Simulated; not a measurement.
These are frozen-core CCSD(T)/cc-pVTZ // PBE-D3(BJ)/def2-TZVP in values and carry that method's errors.

Input for the program:
```yaml
crystal:
  periodic: [false, false, false]
  atoms:
    - { symbol: N, position_ang: [-2.710607, -0.531716, -0.271883] }
    - { symbol: Si, position_ang: [-1.33933, 0.230401, 0.077705] }
    - { symbol: N, position_ang: [0.143982, -0.507906, -0.331298] }
    - { symbol: Si, position_ang: [1.778602, 0.066045, -0.084501] }
    - { symbol: H, position_ang: [-3.604516, -0.102884, -0.032714] }
    - { symbol: H, position_ang: [-1.022095, 1.539159, 0.73014] }
    - { symbol: H, position_ang: [0.033662, -1.41648, -0.786062] }
    - { symbol: H, position_ang: [2.552659, -0.883416, 0.772787] }
    - { symbol: H, position_ang: [1.673459, 1.391346, 0.591519] }
    - { symbol: H, position_ang: [2.494182, 0.21545, -1.388798] }
basis:
  gaussian: { orbitals: cc-pVTZ }
correlation:
  method: ccsd_t
```

Output:

```
Functional definition: HF
1223 factors; integrals over basis functions are off by at most 9.8e-4 eV
mean field evaluation 1: about -18779.3476 eV, gradient 5.0e1 eV
mean field evaluation 2: about -18779.5659 eV, gradient 5.0e1 eV
mean field evaluation 4: about -18785.2162 eV, gradient 4.8e0 eV
mean field evaluation 8: about -18785.3148 eV, gradient 4.4e-1 eV
mean field evaluation 16: about -18785.3166 eV, gradient 2.0e-6 eV
mean field -18785.31656759 eV, -690.3476507139 hartree, gradient 2.0e-6 eV, S^2 0.000000; 0 other end points of the search recorded, 0 dependent functions left out
12 core orbitals not correlated
reference -18785.31656759 eV, -690.3476507139 hartree; 12, 12 occupied and 188, 188 virtual orbitals, 1223 factors
second order -18.12835417 eV of doubles, -0.00000000 eV of singles
cycle   1  -18.47309683 eV  change   -3.4e-1 eV  update   1.1e-1
cycle   2  -18.99828722 eV  change   -5.3e-1 eV  update   3.6e-2
cycle   3  -19.14994348 eV  change   -1.5e-1 eV  update   2.1e-2
cycle   4  -19.13561748 eV  change    1.4e-2 eV  update   5.3e-3
cycle   5  -19.13408585 eV  change    1.5e-3 eV  update   2.8e-3
cycle   6  -19.13491136 eV  change   -8.3e-4 eV  update   7.8e-4
cycle   7  -19.13457964 eV  change    3.3e-4 eV  update   3.4e-4
cycle   8  -19.13455152 eV  change    2.8e-5 eV  update   1.3e-4
cycle   9  -19.13459685 eV  change   -4.5e-5 eV  update   5.3e-5
cycle  10  -19.13459114 eV  change    5.7e-6 eV  update   2.4e-5
perturbative correction -0.81719699 eV, -0.0300314356 hartree
Total energy: -18805.26835572 eV, -691.0808654039 hartree
```

Cost: very roughly 2.7 core-minutes.
